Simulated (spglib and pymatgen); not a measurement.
```
EuBi2
1.0
   -2.34238     2.34238    17.10878
    2.34238    -2.34238    17.10878
    2.34238     2.34238   -17.10878
Eu Bi
4 8
Direct
  0.57349   0.57349   0.00000
  0.32349   0.82349   0.50000
  0.17651   0.67651   0.50000
  0.42651   0.42651   0.00000
  0.09322   0.09322   0.00000
  0.84322   0.34322   0.50000
  0.65678   0.15678   0.50000
  0.90678   0.90678   0.00000
  0.75193   0.75193   0.00000
  0.50193   0.00193   0.50000
  0.99807   0.49807   0.50000
  0.24807   0.24807   0.00000
```

Problem. Compute the reciprocal basis b1, b2, b3 (a_i·b_j = 2π δ_ij).

Solution. rows in 1/Å:
```
0.0000  1.3412  0.1836
1.3412  0.0000  0.1836
1.3412  1.3412  0.0000
```

Zone volume 0.6606 Å⁻³.

Problem. How many irreducible k-points remain of a Γ-centred 7×7×7 mesh, with time reversal?

Solution. 40 of 343.

Problem. Give a standard band path and its points in this reciprocal basis.

Solution. Several could match; the one computed here: the path of Hinuma et al. (seekpath, lattice type tI2): Γ–X, X–P, P–N, N–Γ, Γ–M, M–S, S_0–Γ, X–R, G–M.

| point | k1 | k2 | k3 |
|---|---|---|---|
| Γ | 0.0000 | 0.0000 | 0.0000 |
| X | 0.0000 | 0.0000 | 0.5000 |
| P | 0.2500 | 0.2500 | 0.2500 |
| N | 0.0000 | 0.5000 | 0.0000 |
| M | 0.5000 | 0.5000 | -0.5000 |
| S | 0.2547 | 0.7453 | -0.2547 |
| S_0 | -0.2547 | 0.2547 | 0.2547 |
| R | -0.0094 | 0.0094 | 0.5000 |
| G | 0.5000 | 0.5000 | -0.0094 |

Coordinates from mp-1102891 of the Materials Project (computed, not measured). Analysis: spglib and pymatgen, 0.01 Å.
